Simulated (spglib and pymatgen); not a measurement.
## KLu(MoO$_{4}$)$_{2}$: one structure

Space group P-3m1 (No. 164); a = 5.997 Å, b = 5.997 Å, c = 7.917 Å, α = 90.00°, β = 90.00°, γ = 120.00°

```json
[
 {"atom": "K", "site": "1a", "symmetry": "-3m.", "x": "0.0000", "y": "0.0000", "z": "0.0000"},
 {"atom": "Lu", "site": "1b", "symmetry": "-3m.", "x": "0.0000", "y": "0.0000", "z": "0.5000"},
 {"atom": "Mo", "site": "2d", "symmetry": "3m.", "x": "0.3333", "y": "0.6667", "z": "0.2613"},
 {"atom": "O", "site": "6i", "symmetry": ".m.", "x": "0.1680", "y": "0.3360", "z": "0.3336"},
 {"atom": "O", "site": "2d", "symmetry": "3m.", "x": "0.3333", "y": "0.6667", "z": "0.0405"}
]
```

**Question.** Treat the ions as point charges K +1, Lu +3, Mo +6, O -2: what are the Madelung potentials and the lattice sum per formula unit?

**Answer.** Ewald energy -614.72 eV per KLu(MoO4)2 (-59312 kJ/mol). Potentials: K (1a) -10.70 V, Lu (1b) -33.90 V, Mo (2d) -57.42 V, O (6i) 27.18 V, O (2d) 25.47 V (zero of potential: the cell average). This is the point-charge term alone, without repulsion, polarisation or covalency.

Coordinates from mp-1211421 of the Materials Project (computed, not measured). Worked out with spglib and pymatgen to 0.01 Å.
